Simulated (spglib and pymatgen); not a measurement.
```cif
data_Sc2Te2
_chemical_formula_sum 'Sc2 Te2'
_space_group_name_H-M_alt 'P63/mmc'
_space_group_IT_number 194
_space_group_name_Hall '-P 6c 2c'
_cell_length_a 4.16335
_cell_length_b 4.16335
_cell_length_c 6.88288
_cell_angle_alpha 90.000
_cell_angle_beta 90.000
_cell_angle_gamma 120.000
loop_
_atom_site_label
_atom_site_type_symbol
_atom_site_symmetry_multiplicity
_atom_site_Wyckoff_symbol
_atom_site_fract_x
_atom_site_fract_y
_atom_site_fract_z
_atom_site_occupancy
Sc1 Sc 2 a 0.00000 0.00000 0.00000 1
Te1 Te 2 c 0.33333 0.66667 0.25000 1
```

### Question
Compute the powder pattern for Cu Kα radiation (λ = 1.54184 Å).

### Answer
Simulated powder pattern, Cu Kα, λ = 1.54184 Å (kinematic, ideal powder, no thermal factors, no anomalous dispersion; the 30 strongest lines at most, above 1 %, up to 2θ = 90°):

```json
[
 {"2θ (°)": "24.69", "I/Imax (%)": "1.5", "hkl": "(1 0 -1 0)"},
 {"2θ (°)": "25.89", "I/Imax (%)": "11", "hkl": "(0002)"},
 {"2θ (°)": "27.94", "I/Imax (%)": "100", "hkl": "(1 0 -1 1)"},
 {"2θ (°)": "36.08", "I/Imax (%)": "50", "hkl": "(1 0 -1 2)"},
 {"2θ (°)": "43.47", "I/Imax (%)": "36", "hkl": "(1 1 -2 0)"},
 {"2θ (°)": "46.94", "I/Imax (%)": "24", "hkl": "(1 0 -1 3)"},
 {"2θ (°)": "51.29", "I/Imax (%)": "10", "hkl": "(1 1 -2 2)"},
 {"2θ (°)": "52.47", "I/Imax (%)": "17", "hkl": "(2 0 -2 1)"},
 {"2θ (°)": "53.23", "I/Imax (%)": "6.6", "hkl": "(0004)"},
 {"2θ (°)": "57.73", "I/Imax (%)": "12", "hkl": "(2 0 -2 2)"},
 {"2θ (°)": "65.89", "I/Imax (%)": "8.5", "hkl": "(2 0 -2 3)"},
 {"2θ (°)": "70.43", "I/Imax (%)": "14", "hkl": "(2 1 -3 1)"},
 {"2θ (°)": "71.08", "I/Imax (%)": "16", "hkl": "(1 1 -2 4)"},
 {"2θ (°)": "73.66", "I/Imax (%)": "6.2", "hkl": "(1 0 -1 5)"},
 {"2θ (°)": "74.95", "I/Imax (%)": "11", "hkl": "(2 1 -3 2)"},
 {"2θ (°)": "79.80", "I/Imax (%)": "5.8", "hkl": "(3 0 -3 0)"},
 {"2θ (°)": "82.29", "I/Imax (%)": "9.2", "hkl": "(2 1 -3 3)"},
 {"2θ (°)": "85.60", "I/Imax (%)": "2.6", "hkl": "(3 0 -3 2)"},
 {"2θ (°)": "89.60", "I/Imax (%)": "3.9", "hkl": "(2 0 -2 5)"},
 {"2θ (°)": "89.70", "I/Imax (%)": "3.4", "hkl": "(1 0 -1 6)"}
]
```

Coordinates from mp-10026 of the Materials Project (computed, not measured). By spglib and pymatgen, symprec 0.01 Å.
